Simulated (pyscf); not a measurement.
Structures and frequencies: ωB97X-D3(BJ)/def2-SVP in PySCF.

SMILES: FC(F)(C(F)F)F
```xyz
8

F     -0.4771     1.4731    -0.2062
C     -0.0396     0.5017     0.6147
F      1.3015     0.4291     0.5428
C     -0.6307    -0.8354     0.1528
F     -0.2715    -1.1142    -1.0966
F     -0.2046    -1.8142     0.9539
F     -1.9628    -0.7820     0.2175
H     -0.3468     0.7220     1.6517
```
Charge 0, spin multiplicity 1.

Task: What are the homolytic bond dissociation enthalpies (298 K) of F–CH(F)–C(F)(F)–F at ωB97M-D3(BJ)/def2-TZVP, weakest first?

Result: C–C to F–CH•–F + F–C•(F)–F: 397.6 kJ/mol; C–H to F–C•(F)–C(F)(F)–F + H•: 427.1 kJ/mol; C–F to F• + F–CH•–C(F)(F)–F: 488.0 kJ/mol; C–F to F–C•(F)–CH(F)–F + F•: 522.1 kJ/mol. Ring and multiple bonds, and those that leave no two simple radicals, are not listed. F–C•(F)–CH(F)–F lies 30.2 kJ/mol over its isomer F–CH•–C(F)(F)–F, and others may lie lower still (electronic energy, ωB97M-D3(BJ)). Other isomers of F–CH•–C(F)(F)–F, F–C•(F)–C(F)(F)–F were not searched in full and may lie lower. Left out: the spin-orbit lowering of F.
